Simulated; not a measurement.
# Gate voltage at the highest density: Al2Te2 monolayer

A layer charged from two gates alike needs a voltage that grows with the carrier density; the slope is e over the total capacitance.

**Method.** Plane waves with PAW datasets (the program's set soft_2), PBE-D3(BJ); isolated slab, charged sheets 4.5 Å from the outer atoms behind model barriers, atoms held, Fermi-Dirac smearing of 0.02585 eV. The voltage is that of the gates (their mean) against the layer's Fermi level, from the uncharged case, which has a gap of 1.89 eV.

```
  run  added electrons (10¹³ per cm²)  gate voltage (V)
run 1                           −1.00             −1.19
run 2                           −2.00             −1.49
run 3                           −4.00             −2.09
run 4                           −7.00             −2.98
run 5                          −11.00                 ?
```

**Question.** What value belongs in the row marked “?”, and how far can the other rows tell?

A least-squares line through the 4 rows shown has slope 0.2983 and intercept −0.8934; no row lies more than 0.01 V off it. The capacitance is 1.602/0.2983 = 5.37 µF/cm², against 3.94 µF/cm² for plates 4.5 Å apart in vacuum on both sides; it is the larger, as where the added charge has its centre outside the outer atoms (not examined here). The intercept is mostly the shift of the Fermi level from inside the gap to the band edge. At −11.00 it gives 0.2983 × (−11.00) + (−0.8934) = −4.17 V, beyond the rows fitted. Rounding and scatter of the rows alone allow about ±0.012 V there.

The run itself gives −4.17 V: a miss of 0.00 V, or 0.0 % of the value. The line holds within the rounding of the rows.

Caveats: The gates are model sheets, not atoms, and low densities sample few k-points. Spin-orbit coupling is left out, which changes the bands of elements this heavy.

Measured cost of this study's runs, whether or not they are used above (PBE-D3(BJ), AlTe, 4 atoms, cutoff 420 eV), all on 4 threads of AMD EPYC 9R45 (Zen 5), shared host:

| run | charge | k-mesh | wall time |
| --- | --- | --- | --- |
| cell relaxation | 0 | 12×12×1 | 12 s |
| SCF, bands and DOS | 0 | 42×42×1 | 23 s |
| SCF | +0.014304 | 42×42×1 | 22 s |
| SCF | +0.02861 | 42×42×1 | 23 s |
| SCF | +0.057218 | 42×42×1 | 23 s |
| SCF | +0.100132 | 42×42×1 | 24 s |
| SCF | +0.157352 | 42×42×1 | 24 s |
| SCF, bands and DOS | -0.02861 | 42×42×1 | 30 s |
| SCF, bands and DOS | -0.085828 | 42×42×1 | 26 s |

[Logs are printed without paths, hosts, clocks, repeated set-up lines and the standing remarks that a program may print on its own settings, such as how far it seeks lower states.]
